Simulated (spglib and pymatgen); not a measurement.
NdZnPO structure problem

```
NdZnPO
1.0
    2.00114     1.15536    10.40763
   -2.00114     1.15536    10.40763
    0.00000    -2.31072    10.40763
Nd Zn P O
2 2 2 2
Direct
  0.61869   0.61869   0.61869
  0.38131   0.38131   0.38131
  0.19612   0.19612   0.19612
  0.80388   0.80388   0.80388
  0.11418   0.11418   0.11418
  0.88582   0.88582   0.88582
  0.69493   0.69493   0.69493
  0.30507   0.30507   0.30507
```

Problem. Compute the reciprocal basis b1, b2, b3 (a_i·b_j = 2π δ_ij).

Solution. rows in 1/Å:
```
 1.5699   0.9064   0.2012
-1.5699   0.9064   0.2012
 0.0000  -1.8128   0.2012
```

Zone volume 1.718 Å⁻³.

Problem. How many irreducible k-points remain of a Γ-centred 14×14×14 mesh, with time reversal?

Solution. 288 of 2744.

Problem. Which high-symmetry points and path would a band plot use?

Solution. This is not unique; one that fits is the path of Hinuma et al. (seekpath, lattice type hR1): Γ–T, T–H_2, H_0–L, L–Γ, Γ–S_0, S_2–F, F–Γ.

```csv
point,k1,k2,k3
Γ,0.0000,0.0000,0.0000
T,0.5000,0.5000,0.5000
H_2,0.8251,0.1749,0.5000
H_0,0.5000,-0.1749,0.1749
L,0.5000,0.0000,0.0000
S_0,0.3374,-0.3374,0.0000
S_2,0.6626,0.0000,0.3374
F,0.5000,0.0000,0.5000
```

Structure: Materials Project mp-9518, relaxed with DFT. Analysis: spglib and pymatgen, 0.01 Å.
